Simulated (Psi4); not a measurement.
H₂Al, doublet, geometry from GFN2-xTB (such geometries of metal compounds can be far from the true shape) (the spin is typed, not shown lowest). Base run: BLYP/6-31G* (Psi4).

Geometry (Å):
```xyz
3

Al     0.0915     0.0217     0.0621
H     -0.3207    -1.4461    -0.3517
H     -0.8689     1.1643    -0.4551
```
Charge 0, spin multiplicity 2.
Orbitals are unrestricted.
All else is at Psi4's defaults (density fitting, Cartesian functions).
Base energy -243.53781 Eh.

Variants of this job, named by their change:

| change | ΔE vs base (µEh) | SCF cycles | grid points | basis functions |
|---|---|---|---|---|
| base | 0.0 | 7 | 65731 | 23 |
| guess = sadno | 0.0 | 8 | 65731 | 23 |
| dft_radial_points = 99 | 0.7 | 7 | 86028 | 23 |
| cholesky_tolerance = 1e-6 (with scf_type cd) | 10.6 | 7 | 65731 | 23 |
| guess = sap | 0.0 | 7 | 65731 | 23 |
| dft_radial_points = 50 | -86.2 | 7 | 44247 | 23 |
| dft_radial_points = 35 | 1321 | 7 | 31023 | 23 |
| scf_type = disk_df | 0.0 | 7 | 65731 | 23 |
| diis_max_vecs = 3 | 0.0 | 8 | 65731 | 23 |
| dft_radial_scheme = mura | 0.9 | 7 | 66178 | 23 |
| scf_type = mem_df | 0.0 | 7 | 65731 | 23 |
| damping_percentage = 20 | -2.8 | 11 | 65731 | 23 |
| dft_pruning_scheme = robust | -2.8 | 7 | 45253 | 23 |

Open shells are given as the SCF converged; they aren't shown to be the lowest states, and a large step between rows can be another state.
